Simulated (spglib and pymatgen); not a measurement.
Space group C2/m (No. 12); a = 5.9677 Å, b = 5.9658 Å, c = 11.2217 Å, α = 90.00°, β = 95.62°, γ = 90.00°

```csv
atom,site,symmetry,x,y,z
Pb,4i,m,0.2264,0.0000,0.3722
S,4i,m,0.2705,0.0000,0.6103
```

Problem. List the strongest reflections for Ag Kα radiation (λ = 0.560885 Å).

Solution. Simulated powder pattern, Ag Kα, λ = 0.560885 Å (kinematic, ideal powder, no thermal factors, no anomalous dispersion; the 30 strongest lines at most, above 1 %, up to 2θ = 30°):

| 2θ (°) | I/Imax (%) | hkl |
|---|---|---|
| 2.88 | 100 | (001) |
| 7.98 | 8.4 | (-1 1 1) |
| 8.35 | 14 | (111) |
| 8.64 | 9.1 | (003) |
| 9.25 | 16 | (-1 1 2) |
| 9.89 | 13 | (112) |
| 10.79 | 11 | (020) |
| 10.84 | 9.7 | (200) |
| 10.94 | 8.0 | (-2 0 1) |
| 11.14 | 5.6 | (-1 1 3) |
| 11.17 | 9.8 | (021) |
| 11.53 | 8.9 | (004) |
| 13.84 | 5.7 | (023) |
| 14.53 | 3.9 | (203) |
| 15.05 | 4.2 | (-2 0 4) |
| 15.32 | 8.0 | (220) |
| 15.39 | 6.7 | (-2 2 1) |
| 15.82 | 7.8 | (024) |
| 16.61 | 3.1 | (204) |
| 16.81 | 3.2 | (115) |
| 17.60 | 2.9 | (-3 1 2) |
| 17.68 | 3.0 | (311) |
| 17.89 | 3.2 | (-1 3 2) |
| 18.05 | 2.6 | (025) |
| 18.13 | 4.3 | (223) |
| 18.23 | 2.9 | (132) |
| 18.47 | 3.1 | (-1 1 6) |
| 18.55 | 4.7 | (-2 2 4) |
| 19.85 | 3.8 | (224) |
| 20.35 | 3.0 | (-2 2 5) |

The structure is the DFT-relaxed one (GGA, GGA+U or r2SCAN) of Materials Project entry mp-727323. Worked out with spglib and pymatgen to 0.01 Å.
